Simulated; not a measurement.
# CaSe2 (built on the sites of a database entry of BaO2): following an unstable mode, part 3 of 3

Which phase does CaSe2 (built on the sites of a database entry of BaO2) fall into along its unstable mode, and how much energy does it gain?

DFT PBE+D3(BJ), scalar-relativistic, plane waves, PAW.

So far. Step 4 (The mode frozen in, largest atomic shift 0.14 Å): The run ends at a pressure of 0.09 GPa, with forces up to 0.098 eV/Å. Step 5 (Energy along the mode, all amplitudes (two of the runs …): The lowest of the steps tried is at 0.14 Å, 3.64 meV/atom below the parent; the bottom of the well need not coincide with a step.

The structure was built from a prototype and need not be the compound's stable phase.

## (7) The new phase in its own primitive cell

The relaxed structure is symmetrised, reduced to its primitive cell and relaxed tightly, as its phonons need.

input.yaml

```yaml
crystal:
  lattice:
    - [4.6740474333, -2.2367797999, 0.0]
    - [4.6740474333, 2.2367797999, 0.0]
    - [-4.1455456074, 0.0, 7.1306862419]
  atoms:
    - { symbol: Ca, position: [0.8792586118, 0.1207413882, 0.25] }
    - { symbol: Ca, position: [0.1207413882, 0.8792586118, 0.75] }
    - { symbol: Se, position: [0.5408053183, 0.7697432069, 0.5367969756] }
    - { symbol: Se, position: [0.7697432069, 0.5408053183, 0.0367969756] }
    - { symbol: Se, position: [0.4591946817, 0.2302567931, 0.4632030244] }
    - { symbol: Se, position: [0.2302567931, 0.4591946817, 0.9632030244] }
kpoints:
  mp_grid: { grid: [8, 8, 6] }
hamiltonian:
  xc: pbe
  dispersion: d3bj
scf:
  occupations: { method: fixed }
output:
  forces: true
  stress: true
  eigenvalues: true
relax:
  adjacent_minimum: "off"
  f_tol: 0.001
  max_steps: 60
  cell: { stress_tol: 0.01 }
```

Started as:

```console
$ dft run input.yaml --threads 4 --pin off --max-ram 7168MiB --backend cpu --events-out ev --progress --plain --runs-dir out
```

Numbers of over 12 decimals in the logs are rounded to 6 here.

Log:

```text
[...]
Crystal: 6 atoms, lattice volume = 149.100 Å³
Basis set: ecut = 420 eV, 2949 PW (Γ), exchange–correlation on 72×72×120 points (8 copies of the dense FFT grid, shifted against one another)
Bands: 51, of which v1, the nominal top of the filled ones, is band 42 counted from 1 (41 counted from 0)
Symmetry: 4 space group operations
[...]
k-points: 114 of 384
[...]
- [4.6740474333, 2.2367797999, 0.0]
    - [-4.1455456074, 0.0, 7.1306862419]
  atoms:
    - { symbol: Ca, position: [0.8792586118, 0.120741, 0.25] }
    - { symbol: Ca, position: [0.120741, 0.879259, 0.75] }
    - { symbol: Se, position: [0.540805, 0.769743, 0.5367969756] }
    - { symbol: Se, position: [0.7697432069, 0.5408053183, 0.0367969756] }
    - { symbol: Se, position: [0.4591946817, 0.2302567931, 0.4632030244] }
    - { symbol: Se, position: [0.230257, 0.459195, 0.9632030244] }
[key lines of the parts left out:]
SCF converged after 6 iterations
Free energy (F): -25519.685138 eV
Fermi energy:    7.948562 eV
P = ⅓ Tr σ = -0.0004 GPa (-0.004 kbar)
```

Elapsed: 50 s, on 4 threads of Arm Neoverse N1, shared host; peak memory 0.91 GiB; 3.3 min of CPU time.

Little changed from the start: no atom moved by 0.005 Å and no cell edge by 0.1 %.

This step gave:

```yaml
pressure: -3.66e-4 GPa
direct_gap_on_mesh: 0.4397 eV
```

The largest force component left is 0.94 meV/Å and the pressure is 0.000 GPa, within the tolerances set. The cell now holds 24.85 Å³/atom.

## (8) Modes of the new phase, k-mesh 8×8×6, occupations fixed

A relaxed structure may still be a saddle point, so its zone-centre modes are computed. The response to a homogeneous field gives the Born charges and the dielectric tensor, and its change with displacement the Raman tensors.

input.yaml, as its differences from that of step 7:

```diff
@@ -20,9 +20,7 @@
 output:
-  forces: true
-  stress: true
   eigenvalues: true
-relax:
-  adjacent_minimum: "off"
-  f_tol: 0.001
-  max_steps: 60
-  cell: { stress_tol: 0.01 }
+phonons:
+  method: dfpt
+  dielectric: true
+  rigid_motions: translations
+  raman: true
```

Log:

```text
Engine: dft, aarch64-unknown-linux-gnu
Pseudopotentials: kind: paw
Pseudopotential: Ca, paw, valence charge 10, recommended cutoff 420 eV (normal), Ca.paw
Pseudopotential: Se, paw, valence charge 16, recommended cutoff 420 eV (normal), Se.paw
Functional definition: PBE
  parameter kappa = 0.804
  parameter beta = 0.066725
  exchange = pbe_x(kappa = kappa, mu = beta*pi^2/3)
  correlation = pbe_c(beta = beta)
Crystal: 6 atoms, lattice volume = 149.100 Å³
Basis set: ecut = 420 eV, 2949 PW (Γ), exchange–correlation on 72×72×120 points (8 copies of the dense FFT grid, shifted against one another)
Bands: 51, of which v1, the nominal top of the filled ones, is band 42 counted from 1 (41 counted from 0)
Symmetry: 4 space group operations
k-points: 196 of 384 (irreducible under 1 space group operation, time reversal used)
Non-local potential: Ca, projectors of the file, l = 0: 3, l = 1: 2, l = 2: 2
Non-local potential: Se, projectors of the file, l = 0: 2, l = 1: 2, l = 2: 3, l = 3: 1
PAW form: soft (Blöchl's): semilocal exchange-correlation on the pseudo side does not see the compensation charge
PAW one-centre angular grid: Ca, 110 points (default); XC on 64 Gauss nodes
PAW one-centre angular grid: Se, 590 points (default); XC on 64 Gauss nodes
Initial density: superposition of atomic densities (neutral atoms: chi_scale 0, normalization atom), corrected by the library's trained network
Initial wavefunctions: pseudopotential atomic-orbital guess
Functional: x = pbe(κ = 0.804, μ = 0.219515), c = pbe(β = 0.066725)
SCF iter   1: F=—  HF=-25519.686657 eV  |F-HF|=—  |Δ(HF+E_count)|=         —  Δρ=2.88e-3  dr2=1.29e-2  ethr=1.77e-3  ⟨swp⟩=4.8  Hψ=34241  notcnv=0  defer=1322
preconditioner: auto → Resta (q_TF=auto, 2.479 Å⁻¹)  ε∞=4.0  [insulator: Δε(μ)=0.453 eV  Ē_g=9.247 eV  n_scr=34 (ndim 8)  ℏωp=16.1 eV  f_vac=0.013  ε∞_Penn≈4.0]
SCF iter   2: F=—  HF=-25519.684938 eV  |F-HF|=—  |Δ(HF+E_count)|=   1.72e-3  Δρ=1.44e-3  dr2=2.84e-3  ethr=1.54e-5  ⟨swp⟩=2.6  Hψ=14241  notcnv=0  defer=1372
SCF iter   3: F=—  HF=-25519.685021 eV  |F-HF|=—  |Δ(HF+E_count)|=   8.32e-5  Δρ=3.53e-4  dr2=1.93e-4  ethr=3.38e-6  ⟨swp⟩=2.3  Hψ=17644  notcnv=0  defer=1371
SCF iter   4: F=—  HF=-25519.684980 eV  |F-HF|=—  |Δ(HF+E_count)|=   4.13e-5  Δρ=1.54e-4  dr2=3.60e-5  ethr=2.30e-7  ⟨swp⟩=2.0  Hψ=17702  notcnv=0  defer=1348
SCF iter   5: F=—  HF=-25519.684994 eV  |F-HF|=—  |Δ(HF+E_count)|=   1.48e-5  Δρ=3.55e-5  dr2=2.10e-6  ethr=4.29e-8  ⟨swp⟩=2.0  Hψ=12214  notcnv=0  defer=1253
SCF iter   6: F=—  HF=-25519.685138 eV  |F-HF|=—  |Δ(HF+E_count)|=   1.44e-4  Δρ=1.10e-5  dr2=2.10e-7  ethr=2.50e-9  ⟨swp⟩=2.9  Hψ=17463  notcnv=0  defer=1191
SCF iter   7: F=—  HF=-25519.685138 eV  |F-HF|=—  |Δ(HF+E_count)|=   2.11e-7  Δρ=2.41e-6  dr2=1.22e-8  ethr=2.50e-10  ⟨swp⟩=2.9  Hψ=16567  notcnv=0  defer=1191
SCF iter   8: F=—  HF=-25519.685138 eV  |F-HF|=—  |Δ(HF+E_count)|=   1.10e-8  Δρ=6.77e-7  dr2=7.96e-10  ethr=1.46e-11  ⟨swp⟩=2.9  Hψ=17702  notcnv=0  defer=1191
SCF iter   9: F=-25519.685138 eV  HF=-25519.685138 eV  |F-HF|=3.64e-12  |Δ(HF+E_count)|=  6.29e-10  Δρ=1.72e-7  dr2=4.24e-11  ethr=1.00e-12  ⟨swp⟩=16.0  Hψ=70179  notcnv=0
SCF 1 converged in 9 iterations: F = -25519.685138 eV  dr2 = 4.24e-11
[...]
NSCF: frozen V_eff on 57 k-points
DFPT response loops at Γ: preconditioner auto → Resta (q_TF=auto, 2.479 Å⁻¹)  ε∞=11.8 (no band partly filled); β = 1.00, the filter's whole step (`scf.mixing.beta` (0.50) is not read by the response loops at its default; to damp them type it under 1.00, their step now; it binds the ground state too); Broyden in place of MSR1
── the response to a field inside a basis, on 12×12×6 k-points: an SCF that follows is theirs, and a resumed run solves both again ──
Bands: 43, of which v1, the nominal top of the filled ones, is band 42 counted from 1 (41 counted from 0)
k-points: 234
[...]
Eigensolver: Dense (234 Hₖ)
[...]
SCF 1 converged in 7 iterations: F = -25519.645067 eV  dr2 = 5.70e-11
DFPT response loops at Γ: preconditioner auto → Resta (q_TF=auto, 2.479 Å⁻¹)  ε∞=11.4 (no band partly filled); β = 1.00, the filter's whole step (`scf.mixing.beta` (0.50) is not read by the response loops at its default; to damp them type it under 1.00, their step now; it binds the ground state too); Broyden in place of MSR1
DFPT response loops at Γ: mixed as the last ones told, above
```

The job ended after 30 min (4 threads; peak memory 5.2 GiB).

The run was cut off at the time limit after its SCF cycle had converged; no result of it is taken.

The program's message: “Warning: RAYON”

## (9) What came out

```yaml
unstable_mode_of_the_parent: q = (0, -0.5, 0), 58i cm⁻¹
depth_at_the_lowest_point_sampled: 3.64 meV/atom
largest_atomic_shift_at_that_point: 0.14 Å
space_group_reached_within_0p01_a: C2/c
energy_gained_over_the_parent_first_relaxation_on_the_mesh_of_the_frozen_mode: 106 meV/atom
volume_per_atom_phase_reached: 24.9 Å³
gap_on_the_k_mesh_phase_reached: 0.429 eV
```

Along this mode the structure falls into C2/c, 106 meV/atom below the parent. At the parent's cell the well is 3.64 meV/atom deep on the steps tried, with its lowest point at a shift of 0.14 Å. Relaxing atoms and cell changes the gain by +102.20 meV/atom against the lowest step (energies at zero smearing). Most of the total comes from this relaxation. The modes of the phase reached were not computed on this path. Of the 3 patterns followed to their end from this parent, this one reaches the lowest energy. Each path keeps the symmetry of its pattern, so a lower phase may lie along a pattern not tried. The q mesh stands for a supercell only 7.8 Å across, so branches between the solved wavevectors are rough. The program warns that the interpolation holds no quadrupole term, so branches close to Γ can be off in this crystal. In the phonons the program treats the change of the C6 weights of the dispersion term with coordination only in part. The starting cell was built on a prototype and not taken from a measurement, so the phase need not exist.

[Logs are printed without paths, hosts, clocks, repeated set-up lines and the standing remarks that a program may print on its own settings, such as how far it seeks lower states.]

[Hosts, paths, dates, database ids (printed as entryN), source tags and the programs' standing remarks are cut or masked in the printed files.]
